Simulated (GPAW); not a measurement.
```yaml
crystal:
  lattice:
    - [1.24325, -2.15338, 0.00000]
    - [1.24325, 2.15338, 0.00000]
    - [0.00000, 0.00000, 4.11492]
  atoms:
    - { symbol: B, position: [0.66667, 0.33333, 0.51191] }
    - { symbol: B, position: [0.33333, 0.66667, 0.00000] }
    - { symbol: N, position: [0.66667, 0.33333, 0.87500] }
    - { symbol: N, position: [0.33333, 0.66667, 0.37500] }
```

Method: PBE, GPAW PAW datasets PBE (gpaw-data 1.0.1) (plane waves; GPAW).

The set-up and first iterations of a GPAW log for BN (P3m1, 4 atoms in the cell):

```
Input parameters:
  convergence: {bands: -2,
                forces: 0.001}
  kpts: {gamma: True,
         size: (3, 3, 2)}
  maxiter: 100
  mode: {ecut: 900,
         name: pw}
  nbands: -4
  occupations: {name: fermi-dirac,
                width: 0.05}
  symmetry: {symmorphic: False,
             tolerance: 0.0005}
  xc: PBE

species:
  B:
    name: Boron
    Z: 5.0
    valence: 3
    core: 2
    charge: 0.0
    file: B.PBE.gz

    # Using partial waves for B as LCAO basis

  N:
    name: Nitrogen
    Z: 7.0
    valence: 5
    core: 2
    charge: 0.0
    file: N.PBE.gz

    # Using partial waves for N as LCAO basis

Reference energy: -4302.422143  # eV

Spin-paired calculation

Convergence criteria:
 Maximum [total energy] change in last 3 cyles: 0.0005 eV / valence electron
 Maximum integral of absolute [dens]ity change: 0.0001 electrons / valence electron
 Maximum integral of absolute [eigenst]ate change: 4e-08 eV^2 / valence electron
   [... lines left out ...]

Eigensolver

Densities:
  Coarse grid: 18*18*30 grid
  Fine grid: 36*36*60 grid
  Total Charge: 0.000000

Density mixing:
  Method: separate
  Backend: pulay
  Linear mixing parameter: 0.05
  old densities: 5
  Damping of long wavelength oscillations: 50

Hamiltonian:
  XC and Coulomb potentials evaluated on a 36*36*60 grid
  External potential:
    NoExternalPotential

XC parameters: PBE with 2 nearest neighbor stencil

Number of atoms: 4
Number of atomic orbitals: 16
Number of bands in calculation: 12
Number of valence electrons: 16
Bands to converge: 10

Density initialized from atomic densities
  12 bands from LCAO basis set

Atomic positions and initial magnetic moments

Positions:
   0 B      1.243252   -0.717794    2.106461    ( 0.0000,  0.0000,  0.0000)
   1 B      1.243252    0.717794    0.000000    ( 0.0000,  0.0000,  0.0000)
   2 N      1.243252   -0.717794    3.600557    ( 0.0000,  0.0000,  0.0000)
   3 N      1.243252    0.717794    1.543096    ( 0.0000,  0.0000,  0.0000)

Unit cell:
           periodic     x           y           z      points  spacing
  1. axis:    yes    1.243252   -2.153377    0.000000    18     0.1196
  2. axis:    yes    1.243252    2.153377    0.000000    18     0.1196
  3. axis:    yes    0.000000    0.000000    4.114922    30     0.1372

  Lengths:   2.486505   2.486505   4.114922
  Angles:   90.000000  90.000000 120.000032

Effective grid spacing dv^(1/3) = 0.1314
     iter     time        total  log10-change:
                         energy   eigst   dens  force
iter:   1 --:--:--   -36.301702   +0.72
iter:   2 --:--:--   -35.920188   -0.53  -0.75
iter:   3 --:--:--   -34.382646   -0.35  -0.78
iter:   4 --:--:--   -34.402913   -1.18  -1.17
iter:   5 --:--:--   -34.395927   -1.00  -1.19
iter:   6 --:--:--   -34.334748   -1.21  -1.53
iter:   7 --:--:--   -34.317417   -1.99  -1.77
iter:   8 --:--:--   -34.308772   -1.78  -1.97
iter:   9 --:--:--   -34.309773   -2.36  -2.49
iter:  10 --:--:--   -34.307446c  -2.68  -2.36
iter:  11 --:--:--   -34.307422c  -3.00  -3.16
iter:  12 --:--:--   -34.307419c  -3.05  -3.55
iter:  13 --:--:--   -34.307417c  -2.92  -3.60
iter:  14 --:--:--   -34.307417c  -3.07  -3.63
iter:  15 --:--:--   -34.307417c  -3.07  -3.71
iter:  16 --:--:--   -34.307417c  -3.19  -3.68
iter:  17 --:--:--   -34.307419c  -3.29  -3.66
iter:  18 --:--:--   -34.307418c  -3.32  -3.79
iter:  19 --:--:--   -34.307418c  -3.43  -3.98
iter:  20 --:--:--   -34.307422c  -3.32  -4.04c
iter:  21 --:--:--   -34.307419c  -3.47  -3.71
iter:  22 --:--:--   -34.307419c  -3.42  -4.32c
iter:  23 --:--:--   -34.307419c  -3.50  -4.44c
iter:  24 --:--:--   -34.307419c  -3.51  -4.25c
iter:  25 --:--:--   -34.307419c  -3.62  -5.11c
iter:  26 --:--:--   -34.307419c  -3.57  -5.24c
```

**Question.** Will this run converge, and how will it end?

**Answer.** The run ended unconverged after 100 iterations. It gives no final result for the task that was set. The log goes on:

```
   [... 70 lines left out ...]
iter:  97 --:--:--   -34.307419c  -6.73  -14.54c
iter:  98 --:--:--   -34.307419c  -6.78  -14.56c
iter:  99 --:--:--   -34.307419c  -6.83  -14.53c
iter: 100 --:--:--   -34.307419c  -6.95  -14.50c

Did not converge!

Here are some tips:

1) Make sure the geometry and spin-state is physically sound.
2) Use less aggressive density mixing.
3) Solve the eigenvalue problem more accurately at each scf-step.
4) Use a smoother distribution function for the occupation numbers.
5) Try adding more empty states.
6) Use enough k-points.
7) Don't let your structure optimization algorithm take too large steps.
8) Solve the Poisson equation more accurately.
9) Better initial guess for the wave functions.

See details here:

    https://gpaw.readthedocs.io/documentation/convergence.html
Traceback (most recent call last):
   [... frames left out ...]
gpaw.KohnShamConvergenceError: Did not converge!  See text output for help.
```

The starting cell has typed, rounded lattice constants, without a prior relaxation at this level. Its lattice was rescaled by up to half a per cent. One atom was moved a little off its site on purpose. For this run, on top of that: lattice scaled by 0.98.

The run was DFT PBE, plane waves, GPAW PAW datasets PBE (gpaw-data 1.0.1). Main settings of its input:

mode: pw
ecut: 900 eV
xc: PBE
kpts: 3 3 2
mesh shift (steps): 0 0 0
occupations.name: fermi-dirac
occupations.width: 0.05 eV
nbands: -4
convergence.forces: 0.001 eV/Å
convergence.bands: -2
symmetry.symmorphic: false
symmetry.tolerance: 0.0005
